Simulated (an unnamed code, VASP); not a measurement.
# Al8Ga4P11O48 (V_P1) in two plane-wave programs

Wanted: the spread between two codes on one cell, functional and k mesh. The cell is taken from a series of runs on this material, whose earlier steps may have relaxed, scaled, displaced or heated it; both programs get it as it stands.

Calculated with the unnamed code; plane waves, with VASP 6.6.1 beside it; r2SCAN.

## Step 1: The starting structure

The cell holds 71 atoms: 8 Al, 4 Ga, 11 P and 48 O. Cell: a = 9.916 Å, b = 9.916 Å, c = 11.035 Å, α = 90.6°, β = 90.6°, γ = 60.3°. It derives from Al2GaP3O12 (Al2GaP3O12 (C2)). Nearest the centre at fractional (0.498, 0.732, 0.333): O63 at 1.70 Å, O37 at 1.85 Å, O44 at 2.08 Å, O70 at 2.14 Å, Ga10 at 2.17 Å, Ga12 at 2.85 Å, Al3 at 3.04 Å, O68 at 3.15 Å. The cell carries charge −4.

Coordinates:

```xyz
71
Lattice="8.5754 -4.9779 -0.0427 8.5754 4.9779 -0.0427 -0.0839 0.0000 11.0343" Properties=species:S:1:pos:R:3 pbc="T T T"
Al    7.2861    1.5791    2.6916
Al   10.3880   -3.8049    9.0938
Al   11.0407    3.5079    1.7499
Al    6.2252    3.6287    9.1155
Al   10.7388   -1.4949    1.8982
Al    6.1490   -1.2885    9.1887
Al   15.1472    1.0924    1.8050
Al   10.5331    1.1460    9.1742
Ga    4.3604    0.1057    5.5450
Ga    9.4018    1.9753    5.2927
Ga    9.0989   -1.7630    4.5470
Ga   12.5513    0.4033    5.4567
P     4.2184    0.3115   10.9559
P     2.2233   -1.2995    7.3669
P     6.2664   -1.2347    3.5575
P     8.6099    2.6996   -0.0052
P     6.8500    1.0895    7.2538
P     8.4167   -2.4167   10.9900
P     6.4380   -3.6803    7.3345
P     2.1104    0.9716    3.6105
P    12.8414   -0.0781   -0.0222
P    10.7848   -1.3119    7.2793
P    14.6197   -1.1110    3.8946
O     5.8562    0.9853    6.0729
O     6.7120   -0.0881    2.6578
O     4.6599   -0.6226    9.7765
O     3.1341    1.1954    4.7583
O     1.5823   -0.3956    8.4326
O     3.8132   -0.6640    1.0349
O     5.3669    1.2442    0.3561
O     6.9136   -0.2475    8.0107
O     4.8857   -0.9913    4.1980
O     2.9497    1.0615   10.4274
O     2.0218   -0.5028    3.2084
O     3.6153   -0.7320    6.9805
O     9.8604    3.6132    6.1271
O    11.4196    1.8554    2.1513
O     9.1036    1.7154    9.9849
O     6.7188    3.7701    5.2520
O     6.2965    2.1254    8.2466
O     7.9553    1.8898    1.0923
O     9.7209    3.6088    0.5477
O    11.0452    2.3107    7.9890
O     8.5810    1.9126    3.7467
O     7.5054    3.6091   10.3264
O     5.8728    2.5155    3.1679
O     8.2516    1.4166    6.7479
O     9.7356   -1.2454    6.1796
O    11.1206   -3.1783    2.3448
O     8.8982   -3.2220    9.7777
O     7.2928   -1.4579    4.6796
O     5.7851   -2.8120    8.4805
O     8.0576   -3.4089    1.0454
O     9.6304   -1.5388    0.4962
O    10.9485   -2.7358    7.8351
O     9.3159   -3.5620    4.1135
O     7.2487   -1.5250   10.5552
O     6.0639   -2.4758    2.6982
O     7.7851   -3.2087    6.9310
O    13.9647    1.3529    6.1366
O    15.4205   -0.2219    2.8602
O    13.2865   -1.0314    9.9264
O    11.0979    1.3784    5.2029
O    10.2844   -0.4066    8.4306
O    12.1684   -0.8723    1.0883
O    14.0086    0.7431    0.5342
O    15.0365   -0.1252    7.9129
O    13.1660   -0.5043    3.9728
O    11.7754    0.9222   10.3762
O     9.9180   -0.8588    3.2485
O    12.1725   -0.8816    6.7918
```

## Step 2: unnamed code: single point, r2SCAN

The unnamed code runs on its default PAW (the set named soft_2) files.

With cell and atoms fixed, the geometry can't cause a difference; cores, projectors, grids and the points listed under the comparison can.

File input.yaml:

```yaml
crystal:
  checkpoint: "../qm4_M1.relax.run"
  host: checkpoint
total_charge: -4
basis:
  ecutwfc: 500
  xc_grid: 2
hamiltonian:
  xc: r2scan
kpoints:
  mp_grid: { grid: [1, 1, 1], shift: [0.25, 0.25, 0.25] }
magnetization:
  spin_polarized: true
  initial_magnetization: 1
  spin_locking: { lock_magnetization: hard }
scf:
  occupations: { method: fermi_dirac, width: 0.01 }
  max_iter: 80
output:
  forces: true
  eigenvalues: true
  charged_corrections:
    epsilon: [2.54, 2.5, 2.55]
    static_epsilon: [5.26, 4.93, 5.05]
    defect_position: [0.497818, 0.73189, 0.332605]
checkpoint:
  write: "../qm4_M1.r2scan.run"
  compress: false
  write_wavefunctions: false
  write_every: 100000
```

Started as:

```bash
$ dft run input.yaml --threads 8 --pin off --max-ram 14131MiB --backend cpu --events-out ev --progress --plain --runs-dir out
```

Numbers of over 12 decimals in the logs are rounded to 6 here.

What it wrote:

```text
Warning: This run holds its total moment fixed (magnetization.spin_locking.lock_magnetization: hard) and mixes its density by anderson or broyden (scf.mixing.algorithm, typed or taken by auto). Slabs with a fixed moment have converged under broyden above another state at the same moment, at the default mixing steps and at smaller ones, and under scf.lower_state_search: standard, light or off a state that such a mixer [...]
crystal.checkpoint: the structure is that of <dir>, a `relax` run, at its step 21: its result, under pbesol at a charge of -4 e; 71 atoms read, 1 with a starting moment; this deck's functional is r2scan; this run starts in the magnetic order that was found there; no density is read with it (checkpoint.read); crystal.structure_sha256 for this input is
Engine: dft, aarch64-unknown-linux-gnu
Pseudopotentials: kind: paw
Pseudopotential: Al, paw, valence charge 3, recommended cutoff 500 eV (meta_gga), Al.paw
Pseudopotential: Ga, paw, valence charge 13, recommended cutoff 500 eV (meta_gga), Ga.paw
Pseudopotential: P, paw, valence charge 5, recommended cutoff 500 eV (meta_gga), P.paw
Pseudopotential: O, paw, valence charge 6, recommended cutoff 500 eV (meta_gga), O.paw
Functional definition: r2SCAN
  parameter k0 = 0.174
  parameter k1 = 0.065
  parameter a1 = 4.9479
  exchange = r2scan_x(k0 = k0, k1 = k1, a1 = a1)
  correlation = r2scan_c
Crystal: 71 atoms, lattice volume = 942.028 Å³
Basis set: ecut = 500 eV, 23863 PW (Γ), exchange–correlation on 150×150×162 points (8 copies of the dense FFT grid, shifted against one another)
Bands: 283, of which v1, the nominal top of the filled ones, is band 212 counted from 1 (211 counted from 0)
Symmetry: 1 space group operations
Space group: P1 (ITA 1), of the structure as read, at distance tolerance 9.8e-5 Å
Magnetic group: BNS 1.1 (UNI 1), of the structure as read, at distance tolerance 9.8e-5 Å
k-points: 1
Non-local potential: Al, projectors of the file, l = 0: 2, l = 1: 2, l = 2: 1
Non-local potential: Ga, projectors of the file, l = 0: 2, l = 1: 2, l = 2: 3, l = 3: 1
Non-local potential: P, projectors of the file, l = 0: 2, l = 1: 2, l = 2: 2
Non-local potential: O, projectors of the file, l = 0: 2, l = 1: 2, l = 2: 1
PAW form: soft (Blöchl's): semilocal exchange-correlation on the pseudo side does not see the compensation charge
PAW frozen core: Al, regenerated for the run's functional (the file was generated under x = pbe(κ = 0.804, μ = 0.219515), c = pbe(β = 0.066725))
PAW frozen core: Ga, regenerated for the run's functional (the file was generated under x = pbe(κ = 0.804, μ = 0.219515), c = pbe(β = 0.066725))
PAW frozen core: P, regenerated for the run's functional (the file was generated under x = pbe(κ = 0.804, μ = 0.219515), c = pbe(β = 0.066725))
PAW frozen core: O, regenerated for the run's functional (the file was generated under x = pbe(κ = 0.804, μ = 0.219515), c = pbe(β = 0.066725))
PAW one-centre angular grid: Al, 302 points (default); XC on 160 Gauss nodes
PAW one-centre angular grid: Ga, 590 points (default); XC on 160 Gauss nodes
PAW one-centre angular grid: P, 302 points (default); XC on 160 Gauss nodes
PAW one-centre angular grid: O, 302 points (default); XC on 160 Gauss nodes
Initial density: superposition of atomic densities (chi_scale 0.1, normalization cell, long waves 15 % of neutral atoms scaled as one to the charged cell's electrons (reshape's long-wave potential 1.15 eV rms, cloud 1.88 Å wide))
Starting moments: Σ|m| = 1 μB on 1 of 71 sites
Initial wavefunctions: pseudopotential atomic-orbital guess
Functional: x = r2scan, c = r2scan; τ floored in thin density (d = 2e-4 eV/Å³)
SCF iter   1: F=—  HF=-55184.612466 eV  |F-HF|=—  |Δ(HF+E_count)|=         —  Δρ=5.37e-2 (↑5.31e-2 ↓5.37e-2)  dr2=9.79e1  dr2_τ=3.46e0  dr2_m=1.66e-1  M=1.000 μB ∫|m|=1.034 μB  β_m=1.20  ethr=3.10e-3  ⟨swp⟩=6.0  Hψ=2522  notcnv=0  defer=103
preconditioner: auto → Kerker (q_TF=auto, 2.387 Å⁻¹)  [metal: Δε(μ)=0.019 eV  Ē_g=18.946 eV  σ=0.010 eV  W_gap=0.44  n_scr=218 (ndim 8)  ℏωp=24.9 eV  f_vac=0.045  D(μ)=40.20/eV (n_scr^D=352)]
spin=Collinear: Kerker preconditioning applied to the charge; magnetization (m = ρ↑ − ρ↓) channel mixes plain (no charge-response kernel on spin).
[...]
atom  24  O      0.29310059    -0.00638825     0.32509062
  atom  25  O      0.04771226    -0.11930184    -0.02088640
  atom  26  O     -0.00819449     0.21385554     0.20170297
  atom  27  O     -0.26682098     0.04216245    -0.46055972
  atom  28  O      0.11555372    -0.15269018    -0.15270669
  atom  29  O      0.19123795     0.24140842    -0.22863796
  atom  30  O     -0.04856442    -0.29167715     0.04405701
  atom  31  O     -0.11815592     0.21225346    -0.02286514
  atom  32  O     -0.13993504    -0.05879747    -0.02737847
  atom  33  O      0.16795660    -0.21000184     0.11663159
  atom  34  O      0.18327431     0.22586041     0.15927603
  atom  35  O     -0.36062892    -0.07111837     0.10864887
  atom  36  Al    -0.00064333    -0.00520195    -0.01998867
  atom  37  Al    -0.02356241    -0.01302950    -0.02186967
  atom  38  Ga    -0.03805304     0.04602120     0.10734235
  atom  39  P      0.00309644     0.02083422    -0.05343928
  atom  40  P      0.04929111    -0.02267803    -0.08024046
  atom  41  P     -0.05115821    -0.01083994     0.06561563
  atom  42  O      0.28736766    -0.06378553     0.16937760
  atom  43  O     -0.16790594    -0.10025335     0.28189311
  atom  44  O     -0.00004964     0.16319524     0.27527457
  atom  45  O     -0.19062600     0.06742985    -0.36114106
  atom  46  O      0.19652011    -0.02895086    -0.15903761
  atom  47  O      0.01637896     0.21488329    -0.18797844
[...]
atom  64  O      0.15351821    -0.06846167    -0.17124427
  atom  65  O      0.06954945     0.20486282    -0.20338169
  atom  66  O     -0.19539269    -0.15846432    -0.01828727
  atom  67  O     -0.02842489     0.24460680    -0.01947423
  atom  68  O      0.32364190    -0.07571290     0.05463277
  atom  69  O      0.12441449    -0.20022935     0.12238267
  atom  70  O      0.05717368    -0.17692958    -0.09338329
  atom  71  O     -0.36913366    -0.03752937     0.07480942
  max |Σ_I F_I| component: 2.34e-3 eV/Å
--- Charged-cell corrections in eV (Makov–Payne, q = -4.000 e, ε = [2.540, 2.500, 2.550] of the electrons, [5.260, 4.930, 5.050] with the ions) ---
  F (periodic)     = -55164.641255  (uncorrected; the corrections below are reported, never added to it)
  E_corr1          = +13.152305  (monopole, q²α_M/2ε̄L, of the cell on which ε is isotropic)
  F Makov-Payne    = n/a  (the rows are of the electrons' constant alone; dft place-levels tells what screens the charge)
  no potential alignment in this run, which stands beside a crystal: run the host's input off dft write-host-input, and read the two finished runs by dft place-levels (neither reads a slab, a wire or a sheet, whose cell leaves a vacuum)
--- Band table (eV) ---
  k-point 0 ↑: bands = [... 208 lower, 2.8868, 2.9541, 2.9681, 3.0657, 7.8514, 8.7588, 8.9790, 9.3068, ... 67 higher]
  k-point 0 ↓: bands = [... 208 lower, 2.9555, 2.9740, 3.0835, 4.3411, 7.8597, 8.7651, 8.9976, 9.3187, ... 67 higher]
```

Run time: 58 s. Hardware: 8 threads of Arm Neoverse V2, shared host; peak memory 3.9 GiB.

[end of part 1 of 2]

[Lines on the potential files, build, host, timing and source positions are cut from VASP's logs without a mark.]

[Logs are printed without paths, hosts, clocks, repeated set-up lines and the standing remarks that a program may print on its own settings, such as how far it seeks lower states.]

[Hosts, paths, dates, database ids (printed as entryN), source tags and the programs' standing remarks are cut or masked in the printed files.]

[VASP runs that did not converge can be left out without a line of their own.]
